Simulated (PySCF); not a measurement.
Gas-phase reaction: MoOF4 + O2 → MoO3 + 2 F2

Energies from PySCF, thermal terms from the rigid-rotor harmonic-oscillator model, ideal gas at 1 bar. † marks an energy on the PBE0/def2-TZVP geometry and frequencies; other levels use their own. CCSD(T) freezes the core. Open shells (unrestricted): O2 (multiplicity 3); the rest are closed-shell singlets. Mo: scalar-relativistic def2 core potential, no spin-orbit coupling. CCSD(T) isn't extrapolated to the basis-set limit. Strong static correlation: MoO3. Warning, large T1 diagnostic: MoO3, MoOF4 (CCSD(T)/def2-TZVPP†).

PBE/def2-TZVP† gives ΔH°(298 K) = 972 kJ.

Question: What do CCSD(T)/def2-TZVPP†, PBE/def2-SVP, ωB97M-V/def2-TZVP† give?

Answer: CCSD(T)/def2-TZVPP†: 967 kJ; PBE/def2-SVP: 1025 kJ; ωB97M-V/def2-TZVP†: 1019 kJ. For scale, ΔH°(298 K) is 972 kJ at this level, 1019 kJ at ωB97M-V/def2-TZVP†, and runs from 912 to 1180 kJ over the 18 levels computed.
